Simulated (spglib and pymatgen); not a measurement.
Pr5Ga3: a form to analyse

```yaml
crystal:
  lattice:
    - [7.93464, 0.00000, 0.00000]
    - [0.00000, 7.93464, 0.00000]
    - [0.00000, 0.00000, 14.71105]
  atoms:
    - { symbol: Pr, position: [0.81348, 0.84025, 0.60381] }
    - { symbol: Pr, position: [0.65975, 0.31348, 0.60381] }
    - { symbol: Pr, position: [0.18652, 0.15975, 0.60381] }
    - { symbol: Pr, position: [0.34025, 0.68652, 0.60381] }
    - { symbol: Pr, position: [0.31348, 0.65975, 0.89619] }
    - { symbol: Pr, position: [0.15975, 0.18652, 0.89619] }
    - { symbol: Pr, position: [0.68652, 0.34025, 0.89619] }
    - { symbol: Pr, position: [0.84025, 0.81348, 0.89619] }
    - { symbol: Pr, position: [0.68652, 0.65975, 0.39619] }
    - { symbol: Pr, position: [0.84025, 0.18652, 0.39619] }
    - { symbol: Pr, position: [0.31348, 0.34025, 0.39619] }
    - { symbol: Pr, position: [0.15975, 0.81348, 0.39619] }
    - { symbol: Pr, position: [0.18652, 0.84025, 0.10381] }
    - { symbol: Pr, position: [0.34025, 0.31348, 0.10381] }
    - { symbol: Pr, position: [0.81348, 0.15975, 0.10381] }
    - { symbol: Pr, position: [0.65975, 0.68652, 0.10381] }
    - { symbol: Pr, position: [0.00000, 0.50000, 0.71722] }
    - { symbol: Pr, position: [0.50000, 0.00000, 0.78278] }
    - { symbol: Pr, position: [0.50000, 0.00000, 0.28278] }
    - { symbol: Pr, position: [0.00000, 0.50000, 0.21722] }
    - { symbol: Ga, position: [0.61732, 0.38268, 0.25000] }
    - { symbol: Ga, position: [0.11732, 0.11732, 0.25000] }
    - { symbol: Ga, position: [0.38268, 0.61732, 0.25000] }
    - { symbol: Ga, position: [0.88268, 0.88268, 0.25000] }
    - { symbol: Ga, position: [0.88268, 0.11732, 0.75000] }
    - { symbol: Ga, position: [0.38268, 0.38268, 0.75000] }
    - { symbol: Ga, position: [0.11732, 0.88268, 0.75000] }
    - { symbol: Ga, position: [0.61732, 0.61732, 0.75000] }
    - { symbol: Ga, position: [0.00000, 0.50000, 0.50569] }
    - { symbol: Ga, position: [0.50000, 0.00000, 0.99431] }
    - { symbol: Ga, position: [0.50000, 0.00000, 0.49431] }
    - { symbol: Ga, position: [0.00000, 0.50000, 0.00569] }
```

Q: Find the space group, the conventional cell and the occupied Wyckoff positions.

A: Tetragonal, point group 4/mmm, Pearson symbol tP32; the primitive cell holds 32 atoms. Sites, in one of the equivalent choices of origin:

Space group P4/ncc, origin choice 1 (No. 130); a = 7.9346 Å, b = 7.9346 Å, c = 14.7111 Å, α = 90.00°, β = 90.00°, γ = 90.00°

```tsv
atom	site	symmetry	x	y	z
Pr	16g	1	0.3402	0.3135	0.1038
Pr	4c	4..	0.0000	0.5000	0.2172
Ga	8f	..2	0.1173	0.1173	0.2500
Ga	4c	4..	0.0000	0.5000	0.0057
```

Structure: Materials Project mp-669594, relaxed with DFT. Worked out with spglib and pymatgen to 0.01 Å.
